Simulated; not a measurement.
# The perfect armchair BP nanoribbon (N = 6, F edges), part 3 of 4

What gap, if any, does the armchair BP nanoribbon (N = 6, F edges) have, and how does it change with the functional and under strain?

DFT PBE, plane waves, PAW; relaxation of a wire's period (the session's first sound run).

So far, band gap (eV): step 3 (the wire at its relaxed period, PBE) 1.27; step 4 (LDA PBE, band structure, k-mesh 1×1×11) 1.22; step 5 (PBEsol PBE, band structure, k-mesh 1×1×11) 1.25.

### 6. Levels at the same atoms, level r2SCAN, cutoff 500 eV

This step: DFT r2SCAN, plane waves, PAW; bands of a perfect wire at the PBE geometry.

The atoms stay at the PBE geometry and the functional changes. r2SCAN also reads the kinetic-energy density; it often gives larger moments and wider gaps than PBE, at a higher cost. Against the first PBE run of this kind, the cutoff is 500 eV against 420 and the mesh along the wire has 11 points against 15.

Contents of input.yaml:

```yaml
crystal:
  lattice:
    - [17.895, 0.0, 0.0]
    - [0.0, 7.0, 0.0]
    - [0.0, 0.0, 5.6765020379]
  atoms:
    - { symbol: B, position: [0.275799126, 0.5, 0.001006426] }
    - { symbol: B, position: [0.455391568, 0.5, 0.005105976] }
    - { symbol: B, position: [0.633298037, 0.5, 0.006780261] }
    - { symbol: P, position: [0.283321272, 0.5, 0.324172454] }
    - { symbol: P, position: [0.455456119, 0.5, 0.334464862] }
    - { symbol: P, position: [0.63335846, 0.5, 0.336412996] }
    - { symbol: F, position: [0.791854501, 0.5, 0.401350211] }
    - { symbol: F, position: [0.20297956, 0.5, 0.444649465] }
    - { symbol: B, position: [0.366679587, 0.5, 0.506780261] }
    - { symbol: B, position: [0.544586056, 0.5, 0.505105976] }
    - { symbol: B, position: [0.724178498, 0.5, 0.501006426] }
    - { symbol: P, position: [0.366619164, 0.5, 0.836412996] }
    - { symbol: P, position: [0.544521505, 0.5, 0.834464862] }
    - { symbol: P, position: [0.716656352, 0.5, 0.824172454] }
    - { symbol: F, position: [0.208123123, 0.5, 0.901350211] }
    - { symbol: F, position: [0.796998064, 0.5, 0.944649465] }
kpoints:
  mp_grid: { grid: [1, 1, 11] }
  band_path: { path: ["Γ", Z], npoints: 50 }
scf:
  occupations: { method: fermi_dirac, width: 0.05 }
hamiltonian:
  xc: r2scan
```

Launch:

```console
$ dft run input.yaml --threads 8 --pin off --max-ram 16384MiB --backend cpu --events-out ev --progress --plain --runs-dir out
```

Numbers of over 12 decimals in the logs are rounded to 6 here.

The log of the run:

```text
[...]
Crystal: 16 atoms, lattice volume = 711.067 Å³
Basis set: ecut = 500 eV, 18133 PW (Γ), exchange–correlation on 540×216×180 points (64 copies of the dense FFT grid, shifted against one another)
Bands: 54, of which v1, the nominal top of the filled ones, is band 38 counted from 1 (37 counted from 0)
Symmetry: 4 space group operations
[...]
k-points: 6 of 11 (time reversal used)
[...]
--- Band table (eV; the first three rows and the last of 6) ---
  k-point 0: bands = [... 34 lower, -3.7542, -3.0257, -2.3300, -2.2334, -0.7647, -0.6231, 0.0009, 0.5554, ... 12 higher]
  k-point 1: bands = [... 34 lower, -3.7317, -3.2021, -2.4260, -2.3610, -0.5527, -0.4080, 0.0197, 0.5427, ... 12 higher]
  k-point 2: bands = [... 34 lower, -3.6668, -3.6007, -2.8218, -2.4541, -0.1056, -0.0524, 0.2456, 0.4707, ... 12 higher]
  k-point 5: bands = [... 34 lower, -4.4038, -4.0862, -3.1853, -2.9892, 0.3017, 0.3687, 0.4559, 0.5596, ... 12 higher]
[key lines of the parts left out:]
SCF converged after 9 iterations
Free energy (F): -8733.607354 eV
Fermi energy:    -1.493331 eV
```

Run time: 26 s. Hardware: 8 threads of AMD EPYC 7R43, shared host; peak memory 4.1 GiB; 3.5 min of CPU time.

The gap is 1.47 eV, against 1.27 eV under PBE at the relaxed period.

### 7. Levels at the same atoms, level HSE06, cutoff 420 eV

This step: DFT HSE06, plane waves, PAW; levels of a perfect wire at the PBE geometry.

The atoms stay at the PBE geometry and the functional changes. HSE06 mixes in a quarter of short-range exact exchange, which removes part of the self-interaction that closes gaps; it is dear, so the mesh is thinner and no path is run. Against the first PBE run of this kind, the mesh along the wire has 6 points against 15.

input.yaml: that of step 6 with these lines changed.

```diff
@@ -23,4 +23,3 @@
 kpoints:
-  mp_grid: { grid: [1, 1, 11] }
-  band_path: { path: ["Γ", Z], npoints: 50 }
+  mp_grid: { grid: [1, 1, 6] }
 scf:
@@ -28,2 +27,2 @@
 hamiltonian:
-  xc: r2scan
+  xc: hse06
```

The log of the run:

```text
exact exchange: scf.exx.singularity resolves to wigner_seitz, which cuts the screened interaction at the faces of the exchange supercell's Wigner-Seitz cell, so that each pair interacts once, at the shortest of its separations (the periodic images that this leaves out come, for a point-like exchange hole, to about 0.041 eV on a filled level). The cut falls within the interaction's reach, and what an exchange supercel [...]
[...]
Crystal: 16 atoms, lattice volume = 711.067 Å³
[...]
Fermi energy:    -1.584297 eV
[...]
--- Band table (eV) ---
  k-point 0: bands = [... 34 lower, -4.1832, -3.3323, -2.6122, -2.4900, -0.6816, -0.5178]
  k-point 1: bands = [... 34 lower, -4.1012, -3.8661, -3.0412, -2.7336, -0.0790, 0.0437]
  k-point 2: bands = [... 34 lower, -4.7734, -4.0049, -3.7643, -3.0575, 0.2844, 0.5557]
  k-point 3: bands = [... 34 lower, -4.6942, -4.6942, -3.4628, -3.4628, 0.6182, 0.6182]
  guard bands above this table: 14 of the run's 54 bands. The solve was not asked for them (output.publish_guard_bands: true or output.eigenvalues: true publishes all)
[key lines of the parts left out:]
Free energy (F): -8705.415670 eV
```

Elapsed: 40 s, on 8 threads; peak memory 7.8 GiB.

The gap is 1.81 eV, against 1.27 eV under PBE at the relaxed period.

### 8. Comparing the runs

Times are for 8 threads of AMD EPYC 7R43, shared host. Results by setting:

| no. | level | band gap (eV) | time | memory (GiB) |
| --- | --- | --- | --- | --- |
| 1 | LDA | 1.217 | 14 s | 2.6 |
| 2 | PBEsol | 1.248 | 15 s | 2.6 |
| 3 | r2SCAN | 1.469 | 26 s | 4.1 |
| 4 | HSE06 | 1.808 | 40 s | 7.8 |

### 9. At a strained period, period over the relaxed period 1.06, k-mesh 1×1×10

This step: DFT PBE, plane waves, PAW; relaxation at a fixed period.

The period is set to 1.06 times the relaxed one and the atoms relax within it: strain changes bond lengths and angles, which shifts the bands against each other. Against the first PBE run of this kind, the mesh along the wire has 10 points against 15.

The cell differs from the one that the last finished run ended in (c 5.677 → 6.017 Å).

input.yaml: that of step 7 with these lines changed.

```diff
@@ -4,3 +4,3 @@
     - [0.0, 7.0, 0.0]
-    - [0.0, 0.0, 5.6765020379]
+    - [0.0, 0.0, 6.0170921601]
   atoms:
@@ -23,3 +23,4 @@
 kpoints:
-  mp_grid: { grid: [1, 1, 6] }
+  mp_grid: { grid: [1, 1, 10] }
+  band_path: { path: ["Γ", Z], npoints: 50 }
 scf:
@@ -27,2 +28,7 @@
 hamiltonian:
-  xc: hse06
+  xc: pbe
+relax:
+  max_steps: 40
+  f_tol: 0.02
+output:
+  stress: true
```

The log of the run:

```text
Warning: output.stress: scf.convergence.dr2_threshold = 1e-7 eV (the SCF's general default) is looser than the 1.6e-9 eV advised for a printed stress (1e-10 eV for each atom of the cell: 16). What an SCF threshold leaves in a stress goes as its square root, and in the free energy as the threshold itself, and one threshold admits the most on a small cell: [figures from the program's tests cut] Every solve of this run  [...]
[...]
Crystal: 16 atoms, lattice volume = 753.731 Å³
Basis set: ecut = 420 eV, 14681 PW (Γ), exchange–correlation on 240×96×90 points (8 copies of the dense FFT grid, shifted against one another)
Bands: 54, of which v1, the nominal top of the filled ones, is band 38 counted from 1 (37 counted from 0)
Symmetry: 4 space group operations
[...]
k-points: 6 of 10 (time reversal used)
[...]
SCF iter   1: F=—  HF=-8702.202848 eV  |F-HF|=—  |Δ(HF+E_count)|=         —  Δρ=2.67e-3  dr2=5.74e-2  ethr=1.77e-3  ⟨swp⟩=8.7  Hψ=1767  notcnv=0  defer=13
[...]
SCF iter   6: F=-8702.207684 eV  HF=-8702.207683 eV  |F-HF|=3.62e-7  |Δ(HF+E_count)|=   9.51e-6  Δρ=2.82e-5  dr2=4.91e-6  ethr=1.32e-8  ⟨swp⟩=5.0  Hψ=1093  notcnv=0
SCF 1 converged in 6 iterations: F = -8702.207684 eV  dr2 = 4.91e-6
[...]
relax step   1: F+E_penalty+E_count = -8702.20768376 eV  Δ(F+E_penalty+E_count) = +0.000e0 eV  max|allowed force component| = 6.417e-1 eV/Å  Δτ_max = 0.0000 Å  (6 SCF iters, dr2 threshold 1.00e-5 eV, accepted)
[...]
SCF iter   6: F=-8702.358393 eV  HF=-8702.358396 eV  |F-HF|=2.90e-6  |Δ(HF+E_count)|=   7.69e-6  Δρ=3.50e-5  dr2=8.66e-6  ethr=3.39e-8  ⟨swp⟩=5.0  Hψ=1090  notcnv=0
SCF 2 converged in 6 iterations: F = -8702.358393 eV  dr2 = 8.66e-6
[...]
relax step   2: F+E_penalty+E_count = -8702.35839330 eV  Δ(F+E_penalty+E_count) = -1.507e-1 eV  max|allowed force component| = 2.065e-1 eV/Å  Δτ_max = 0.0935 Å  (6 SCF iters, dr2 threshold 2.57e-5 eV, accepted)
SCF iter   1: F=—  HF=-8702.385311 eV  |F-HF|=—  |Δ(HF+E_count)|=         —  Δρ=3.93e-3  dr2=3.14e-2  ethr=4.21e-4  ⟨swp⟩=4.3  Hψ=799  notcnv=0  defer=43
[...]
SCF iter   6: F=-8702.380957 eV  HF=-8702.380958 eV  |F-HF|=4.05e-7  |Δ(HF+E_count)|=   1.60e-6  Δρ=1.16e-5  dr2=9.00e-7  ethr=3.51e-9  ⟨swp⟩=5.0  Hψ=1128  notcnv=0
SCF 3 converged in 6 iterations: F = -8702.380957 eV  dr2 = 9.00e-7
relax step   3: F+E_penalty+E_count = -8702.38095748 eV  Δ(F+E_penalty+E_count) = -2.256e-2 eV  max|allowed force component| = 9.248e-2 eV/Å  Δτ_max = 0.0435 Å  (6 SCF iters, dr2 threshold 2.67e-6 eV, accepted)
[...]
relax step   4: F+E_penalty+E_count = -8702.38164589 eV  Δ(F+E_penalty+E_count) = -6.884e-4 eV  max|allowed force component| = 3.560e-2 eV/Å  Δτ_max = 0.0054 Å  (5 SCF iters, dr2 threshold 8.86e-7 eV, accepted)
SCF iter   1: F=—  HF=-8702.381857 eV  |F-HF|=—  |Δ(HF+E_count)|=         —  Δρ=1.46e-4  dr2=5.91e-5  ethr=1.07e-6  ⟨swp⟩=2.0  Hψ=678  notcnv=0  defer=43
[...]
SCF iter   5: F=-8702.381735 eV  HF=-8702.381735 eV  |F-HF|=9.49e-9  |Δ(HF+E_count)|=  8.80e-10  Δρ=1.97e-6  dr2=2.97e-8  ethr=1.32e-10  ⟨swp⟩=5.2  Hψ=1088  notcnv=0
SCF 5 converged in 5 iterations: F = -8702.381735 eV  dr2 = 2.97e-8
relax step   5: F+E_penalty+E_count = -8702.38173492 eV  Δ(F+E_penalty+E_count) = -8.903e-5 eV  max|allowed force component| = 4.130e-3 eV/Å  Δτ_max = 0.0028 Å  (5 SCF iters, accepted)
[...]
the band table was solved once a step of the walk had ended and its energy, with any forces and stress, was formed, with the checks that follow a solve (2078 applications of the Hamiltonian). They found nothing against the state; the energy, forces and stress were not computed again (output.eigenvalues in the input reference)
[...]
SCF converged after 5 iterations
Free energy (F): -8702.381735 eV
[...]
Internal energy: -8702.381733 eV  (E = F + TS)
E sigma→0 (E₀):  -8702.381734 eV
Entropy (-TS):   -0.000002 eV (-0.000 meV/atom)
Fermi energy:    -1.596600 eV
[...]
--- Forces (eV/Å), atoms counted from 1 ---
  atom   1  B     -0.00276491     0.00000000     0.00148332
  atom   2  B      0.00051052     0.00000000     0.00030259
  atom   3  B      0.00412986     0.00000000     0.00033566
  atom   4  P      0.00206075     0.00000000     0.00015406
  atom   5  P     -0.00093412     0.00000000    -0.00091911
  atom   6  P     -0.00262448     0.00000000    -0.00046638
  atom   7  F     -0.00277589     0.00000000    -0.00106086
  atom   8  F      0.00102109     0.00000000     0.00010749
  atom   9  B     -0.00412986     0.00000000     0.00033566
  atom  10  B     -0.00051052     0.00000000     0.00030259
  atom  11  B      0.00276491     0.00000000     0.00148332
  atom  12  P      0.00262448     0.00000000    -0.00046638
  atom  13  P      0.00093412     0.00000000    -0.00091911
  atom  14  P     -0.00206075     0.00000000     0.00015406
  atom  15  F      0.00277589     0.00000000    -0.00106086
  atom  16  F     -0.00102109     0.00000000     0.00010749
  max |Σ_I F_I| component: 1.26e-4 eV/Å
--- Stress (GPa, compression-positive) ---
       -0.005327       0.000000       0.000000
        0.000000       0.262806       0.000000
        0.000000       0.000000      -4.769398
  P = ⅓ Tr σ = -1.5040 GPa (-15.040 kbar)
--- Band table (eV; the first three rows and the last of 6) ---
  k-point 0: bands = [... 34 lower, -3.5081, -3.2768, -2.4605, -2.2259, -0.9835, -0.9313, -0.4083, 0.3220, ... 12 higher]
  k-point 1: bands = [... 34 lower, -3.4867, -3.4298, -2.6317, -2.2688, -0.7827, -0.7324, -0.3689, 0.2267, ... 12 higher]
  k-point 2: bands = [... 34 lower, -3.7782, -3.4291, -2.9810, -2.3882, -0.3694, -0.3488, -0.1301, -0.0202, ... 12 higher]
  k-point 5: bands = [... 34 lower, -4.0952, -4.0952, -2.9508, -2.9508, -0.2001, -0.2001, 0.1908, 0.1908, ... 12 higher]
--- Relaxed structure (5 steps of the walk, 5 accepted, 0 SCFs on fresh bases) ---
  F+E_penalty+E_count = -8702.38173492 eV   max|allowed force component| = 4.130e-3 eV/Å
  atoms:
    - { symbol: B, position: [0.280632, 0.5, 0.00707744] }
    - { symbol: B, position: [0.455998, 0.5, 0.00511588] }
    - { symbol: B, position: [0.631524, 0.5, 0.00870257] }
    - { symbol: P, position: [0.287996, 0.5, 0.320608] }
    - { symbol: P, position: [0.456075, 0.5, 0.331081] }
    - { symbol: P, position: [0.631602, 0.5, 0.332562] }
    - { symbol: F, position: [0.788356, 0.5, 0.421707] }
    - { symbol: F, position: [0.206167, 0.5, 0.427089] }
    - { symbol: B, position: [0.368454, 0.5, 0.508703] }
    - { symbol: B, position: [0.543979, 0.5, 0.505116] }
    - { symbol: B, position: [0.719346, 0.5, 0.507077] }
    - { symbol: P, position: [0.368376, 0.5, 0.832562] }
    - { symbol: P, position: [0.543902, 0.5, 0.831081] }
    - { symbol: P, position: [0.711981, 0.5, 0.820608] }
    - { symbol: F, position: [0.211622, 0.5, 0.921707] }
    - { symbol: F, position: [0.793810, 0.5, 0.927089] }
```

It took 22 s on 8 threads; peak memory 2.8 GiB.

Relaxation path:

| step | energy less that of the first step (eV) | largest force component (eV/Å) |
| --- | --- | --- |
| 1 | 0.0000 | 0.6417 |
| 2 | -0.1507 | 0.2065 |
| 3 | -0.1733 | 0.0925 |
| 4 | -0.1740 | 0.0356 |
| 5 | -0.1741 | 0.0041 |

Forces are held to the 4 operations that the run works with; a distortion that breaks them can't arise in this run.

The atoms that moved most (Å):

| atom | dx | dy | dz | length |
| --- | --- | --- | --- | --- |
| F7 | -0.063 | 0.000 | 0.122 | 0.138 |
| F15 | 0.063 | 0.000 | 0.122 | 0.138 |
| F16 | -0.057 | 0.000 | -0.106 | 0.120 |
| F8 | 0.057 | 0.000 | -0.106 | 0.120 |
| B1 | 0.086 | 0.000 | 0.037 | 0.094 |
| B11 | -0.086 | 0.000 | 0.037 | 0.094 |
| P14 | -0.084 | 0.000 | -0.021 | 0.086 |
| P4 | 0.084 | 0.000 | -0.021 | 0.086 |

Final coordinates:

```xyz
16
Lattice="17.8950 0.0000 0.0000 0.0000 7.0000 0.0000 0.0000 0.0000 6.0171" Properties=species:S:1:pos:R:3
B     5.0219    3.5000    0.0426
B     8.1601    3.5000    0.0308
B    11.3011    3.5000    0.0524
P     5.1537    3.5000    1.9291
P     8.1615    3.5000    1.9921
P    11.3025    3.5000    2.0011
F    14.1076    3.5000    2.5374
F     3.6894    3.5000    2.5698
B     6.5935    3.5000    3.0609
B     9.7345    3.5000    3.0393
B    12.8727    3.5000    3.0511
P     6.5921    3.5000    5.0096
P     9.7331    3.5000    5.0007
P    12.7409    3.5000    4.9377
F     3.7870    3.5000    5.5460
F    14.2052    3.5000    5.5784
```

Numbers from this step:

```yaml
band_gap: 1.242 eV
```

The electronic bands at the labelled points (eV, zero at the Fermi level):

| point | band 35 | band 36 | band 37 | band 38 | band 39 | band 40 | band 41 | band 42 |
| --- | --- | --- | --- | --- | --- | --- | --- | --- |
| Γ | -1.91 | -1.68 | -0.86 | -0.63 | 0.61 | 0.67 | 1.19 | 1.92 |
| halfway | -2.38 | -1.81 | -1.55 | -0.87 | 1.32 | 1.46 | 1.49 | 1.76 |
| Z | -2.50 | -2.50 | -1.35 | -1.35 | 1.40 | 1.40 | 1.79 | 1.79 |

The gap is 1.24 eV, against 1.27 eV under PBE at the relaxed period.

### 10. At a strained period, period over the relaxed period 1.03, k-mesh 1×1×11

The period is set to 1.03 times the relaxed one and the atoms relax within it: strain changes bond lengths and angles, which shifts the bands against each other. Against the first PBE run of this kind, the mesh along the wire has 11 points against 15.

The cell differs from the one that the last finished run ended in (c 6.017 → 5.847 Å).

input.yaml: that of step 9 with these lines changed.

```diff
@@ -4,3 +4,3 @@
     - [0.0, 7.0, 0.0]
-    - [0.0, 0.0, 6.0170921601]
+    - [0.0, 0.0, 5.846797099]
   atoms:
@@ -23,3 +23,3 @@
 kpoints:
-  mp_grid: { grid: [1, 1, 10] }
+  mp_grid: { grid: [1, 1, 11] }
   band_path: { path: ["Γ", Z], npoints: 50 }
```

The log of the run:

```text
[...]
Crystal: 16 atoms, lattice volume = 732.399 Å³
Basis set: ecut = 420 eV, 14343 PW (Γ), exchange–correlation on 240×96×80 points (8 copies of the dense FFT grid, shifted against one another)
Bands: 54, of which v1, the nominal top of the filled ones, is band 38 counted from 1 (37 counted from 0)
Symmetry: 4 space group operations
[...]
- { symbol: F, position: [0.204863, 0.5, 0.437197] }
    - { symbol: B, position: [0.367702, 0.5, 0.507855] }
    - { symbol: B, position: [0.544265, 0.5, 0.505386] }
    - { symbol: B, position: [0.721702, 0.5, 0.503990] }
    - { symbol: P, position: [0.367605, 0.5, 0.834169] }
    - { symbol: P, position: [0.544162, 0.5, 0.832378] }
    - { symbol: P, position: [0.714235, 0.5, 0.822324] }
    - { symbol: F, position: [0.210040, 0.5, 0.910644] }
    - { symbol: F, position: [0.795114, 0.5, 0.937197] }
[key lines of the parts left out:]
SCF converged after 5 iterations
Free energy (F): -8702.877109 eV
Fermi energy:    -1.532370 eV
P = ⅓ Tr σ = -0.7795 GPa (-7.795 kbar)
```

It took 25 s on 8 threads; peak memory 2.7 GiB.

Step by step:

| step | energy less that of the first step (eV) | largest force component (eV/Å) |
| --- | --- | --- |
| 1 | 0.0000 | 0.3356 |
| 2 | -0.0419 | 0.1301 |
| 3 | -0.0486 | 0.0282 |
| 4 | -0.0485 | 0.0519 |
| 5 | -0.0486 | 0.0281 |
| 6 | -0.0485 | 0.0518 |
| 7 | -0.0487 | 0.0025 |

Relaxation steps 4, 6 were tried and not accepted.

Forces are held to the 4 operations that the run works with; a distortion that breaks them can't arise in this run.

The atoms that moved most (Å):

| atom | dx | dy | dz | length |
| --- | --- | --- | --- | --- |
| F15 | 0.034 | 0.000 | 0.054 | 0.064 |
| F7 | -0.034 | 0.000 | 0.054 | 0.064 |
| F8 | 0.034 | 0.000 | -0.044 | 0.055 |
| F16 | -0.034 | 0.000 | -0.044 | 0.055 |
| B1 | 0.044 | 0.000 | 0.017 | 0.048 |
| B11 | -0.044 | 0.000 | 0.017 | 0.048 |
| P14 | -0.043 | 0.000 | -0.011 | 0.045 |
| P4 | 0.043 | 0.000 | -0.011 | 0.045 |

The relaxed structure:

```cif
data_structure
_symmetry_space_group_name_H-M 'P 1'
_symmetry_Int_Tables_number 1
_cell_length_a 17.8950
_cell_length_b 7.0000
_cell_length_c 5.8468
_cell_angle_alpha 90.000
_cell_angle_beta 90.000
_cell_angle_gamma 90.000
_cell_volume 732.40
loop_
_atom_site_label
_atom_site_type_symbol
_atom_site_fract_x
_atom_site_fract_y
_atom_site_fract_z
_atom_site_occupancy
B1 B 0.27828 0.50000 0.00399 1
B2 B 0.45571 0.50000 0.00539 1
B3 B 0.63228 0.50000 0.00786 1
P4 P 0.28574 0.50000 0.32232 1
P5 P 0.45582 0.50000 0.33238 1
P6 P 0.63237 0.50000 0.33417 1
F7 F 0.78994 0.50000 0.41064 1
F8 F 0.20486 0.50000 0.43720 1
B9 B 0.36770 0.50000 0.50786 1
B10 B 0.54427 0.50000 0.50539 1
B11 B 0.72170 0.50000 0.50399 1
P12 P 0.36761 0.50000 0.83417 1
P13 P 0.54416 0.50000 0.83238 1
P14 P 0.71424 0.50000 0.82232 1
F15 F 0.21004 0.50000 0.91064 1
F16 F 0.79511 0.50000 0.93720 1
```

This step gave:

```
band gap : 1.305 eV
```

[end of part 3 of 4]

[Logs are printed without paths, hosts, clocks, repeated set-up lines and the standing remarks that a program may print on its own settings, such as how far it seeks lower states.]

[Hosts, paths, dates, database ids (printed as entryN), source tags and the programs' standing remarks are cut or masked in the printed files.]
